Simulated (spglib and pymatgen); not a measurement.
Simulated powder pattern, Co Kα, λ = 1.79026 Å (kinematic, ideal powder, no thermal factors, no anomalous dispersion; the 14 strongest lines at most, above 1 %, up to 2θ = 90°):

```
2θ (°)  I/Imax (%)
------  ----------
27.96           30
33.44           14
36.82          100
38.07           77
50.58           26
51.56           33
54.93           37
65.86          9.2
67.25           10
67.97           36
77.91           14
78.34          8.1
81.43           12
82.81          9.7
```

### Question
Pick the candidate that matches the pattern.
(A) PrInO3, Pnma (No. 62), a = 5.9643 Å, b = 8.2071 Å, c = 5.6727 Å, α = β = γ = 90.00°
(B) Pr3Ni13B2, P6/mmm (No. 191), a = b = 5.0463 Å, c = 10.9598 Å, α = β = 90.00°, γ = 120.00°
(C) Pr2NiO4, I4/mmm (No. 139), a = b = 3.8815 Å, c = 12.4453 Å, α = β = γ = 90.00°
(D) PrCrO3, Pnma (No. 62), a = 5.5218 Å, b = 7.7525 Å, c = 5.4670 Å, α = β = γ = 90.00°

### Answer
C, Pr2NiO4, I4/mmm (No. 139), a = b = 3.8815 Å, c = 12.4453 Å, α = β = γ = 90.00°

Other candidates: Pr3Ni13B2, DFT-relaxed, Materials Project mp-1188184; PrInO3, DFT-relaxed, Materials Project mp-1105130; PrCrO3, DFT-relaxed, Materials Project mp-1105822.

Structure: Materials Project mp-18839, relaxed with DFT. By spglib and pymatgen, symprec 0.01 Å.
